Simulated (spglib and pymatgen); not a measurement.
Space group P-42₁c (No. 114); a = 7.893 Å, b = 7.893 Å, c = 8.869 Å, α = 90.00°, β = 90.00°, γ = 90.00°

```
atom  site  symmetry       x       y       z
----  ----  --------  ------  ------  ------
Si      8e         1  0.7993  0.0665  0.1322
H       8e         1  0.1539  0.3874  0.2723
S       4c       2..  0.0000  0.0000  0.2826
S       8e         1  0.1430  0.7141  0.0009
```

Primitive lattice vectors (Å):
```
7.8930  0.0000  0.0000
0.0000  7.8930  0.0000
0.0000  0.0000  8.8693
```

Task: Give the reciprocal lattice vectors (with 2π) and the volume of the Brillouin zone.

Result: rows in 1/Å:
```
0.7960  0.0000  0.0000
0.0000  0.7960  0.0000
0.0000  0.0000  0.7084
```

Zone volume 0.4489 Å⁻³.

Task: Reduce the Γ-centred 6×6×6 Monkhorst–Pack mesh by symmetry and time reversal: how many points are left?

Result: 40 of 216.

Coordinates from mp-28090 of the Materials Project (computed, not measured). Analysis: spglib and pymatgen, 0.01 Å.
